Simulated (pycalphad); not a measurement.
CALPHAD calculation (pycalphad, COST 507 light-alloy database (1999)), 1 atm. These are 1990s assessments: newer ones move some temperatures and phases. Amounts are mole fractions of atoms.

**Question.** Give the equilibrium state of Mn-5.87Ti (at.%) at 877 °C.

**Answer.** 
```
T = 1150.00 K, P = 101325 Pa, N = 1 mol of atoms
G = -60814 J/mol, H = 27491 J/mol, S = 76.79 J/(mol K)  (SER reference)
chemical potentials (J/mol): Mn -59104, Ti -88234
phase             fraction      x(Mn)      x(Ti)
CBCC_A12            0.7426     0.9350     0.0650
CUB_A13             0.2574     0.9596     0.0404
```

CBCC_A12 is α-Mn; CUB_A13 is β-Mn.
